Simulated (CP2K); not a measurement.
Two runs for the C K edge of 3-acetylfuran. Run A: CP2K XAS_TDP, all-electron GAPW, PBEh(45%), aug-cc-pVDZ, TDA, no relativity. Run B differs in one setting.

First lines with a strength over 0.0015. A:

```
                     atom  energy (eV)  states  strength, one atom
 C1 (bonded to C and 3 H)       283.94       1              0.0063
                                284.47       1              0.0191
                                284.90       1              0.0201
                                285.30       1              0.0039
                                285.53       1              0.0042
 C2 (bonded to 2 C and O)       281.90       1              0.0653
                                286.97       1              0.0033
                                287.95       1              0.0027
                                288.37       1              0.0023
                                288.56       1              0.0063
       C4 (bonded to 3 C)       281.54       1              0.0226
                                283.93       1              0.0037
                                284.73       1              0.0345
                                286.01       1              0.0035
                                286.88       1              0.0056
 C5 (bonded to 2 C and H)       281.92       1              0.0500
                                284.46       1              0.0103
                                285.59       1              0.0042
                                285.70       1              0.0029
                                286.10       1              0.0029
C6 (bonded to C, O and H)       282.79       1              0.0535
                                285.74       1              0.0175
                                286.42       1              0.0208
                                286.71       1              0.0026
                                287.16       1              0.0024
C8 (bonded to C, O and H)       282.04       1              0.0544
                                286.22       1              0.0165
                                286.93       1              0.0047
                                287.15       1              0.0153
                                287.34       1              0.0024
```

B:

```
                     atom  energy (eV)  states  strength, one atom
 C1 (bonded to C and 3 H)       290.35       1              0.0062
                                290.87       1              0.0186
                                291.31       1              0.0197
                                291.71       1              0.0038
                                291.93       1              0.0041
 C2 (bonded to 2 C and O)       288.26       1              0.0638
                                293.33       1              0.0032
                                294.31       1              0.0027
                                294.73       1              0.0022
                                294.93       1              0.0062
       C4 (bonded to 3 C)       287.16       1              0.0222
                                289.55       1              0.0037
                                290.35       1              0.0338
                                291.63       1              0.0034
                                292.50       1              0.0055
 C5 (bonded to 2 C and H)       287.94       1              0.0490
                                290.48       1              0.0101
                                291.61       1              0.0041
                                291.72       1              0.0028
                                292.12       1              0.0028
C6 (bonded to C, O and H)       288.67       1              0.0524
                                291.62       1              0.0172
                                292.30       1              0.0204
                                292.59       1              0.0026
                                293.04       1              0.0024
C8 (bonded to C, O and H)       287.84       1              0.0533
                                292.02       1              0.0162
                                292.73       1              0.0046
                                292.96       1              0.0150
                                293.14       1              0.0023
```

Q: Which was it: GW2X switched on, scalar relativity switched on, the functional, the basis?

GW2X switched on. GW2X shifts an atom's lines together and keeps their spacings. Against PBEh(45%) in aug-cc-pVDZ, the leading lines move by +6.40 eV (C1, to 290.87), +6.36 eV (C2, to 288.26), +5.62 eV (C4, to 287.16), +6.02 eV (C5, to 287.94), +5.88 eV (C6, to 288.67) and +5.80 eV (C8, to 287.84).

Measured cost of this study's runs, whether or not they are used above (CP2K, core-level spectrum, PBEh(45%), all-electron, C6H6O2, 14 atoms, basis aug-cc-pVDZ): 2 runs, 65 s to 2.8 min each, on 2 threads of Arm Neoverse V2, shared host.

[Banner, clock and machine lines of the logs are left out without a mark of their own.]

[Logs are printed without paths, hosts, clocks, repeated set-up lines and the standing remarks that a program may print on its own settings, such as how far it seeks lower states.]

[Hosts, paths, dates, database ids (printed as entryN), source tags and the programs' standing remarks are cut or masked in the printed files.]
